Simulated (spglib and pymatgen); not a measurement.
## SmEuSe$_{2}$ in R-3m

Space group R-3m, hexagonal axes (No. 166); a = 4.2137 Å, b = 4.2137 Å, c = 20.9072 Å, α = 90.00°, β = 90.00°, γ = 120.00°

| atom | site | symmetry | x | y | z |
|---|---|---|---|---|---|
| Sm | 3b | -3m | 0.0000 | 0.0000 | 0.5000 |
| Eu | 3a | -3m | 0.0000 | 0.0000 | 0.0000 |
| Se | 6c | 3m | 0.0000 | 0.0000 | 0.2476 |

The cell is strained by +3 % along [100]; perpendicular directions and fractional coordinates are kept.

Question: Give the symmetry of the changed crystal and its independent sites.

Answer: Monoclinic, point group 2/m (order 4, from 12), Pearson symbol mS8. (No energy is implied.) Sites in one of the equivalent settings:

Space group C2/m (No. 12); a = 7.2983 Å, b = 4.3401 Å, c = 7.3815 Å, α = 90.00°, β = 109.24°, γ = 90.00°

| atom | site | symmetry | x | y | z |
|---|---|---|---|---|---|
| Sm | 2d | 2/m | 0.0000 | 0.5000 | 0.5000 |
| Eu | 2a | 2/m | 0.0000 | 0.0000 | 0.0000 |
| Se | 4i | m | 0.2476 | 0.0000 | 0.7428 |

The structure is the DFT-relaxed one (GGA, GGA+U or r2SCAN) of Materials Project entry mp-1219049. Worked out with spglib and pymatgen to 0.01 Å.
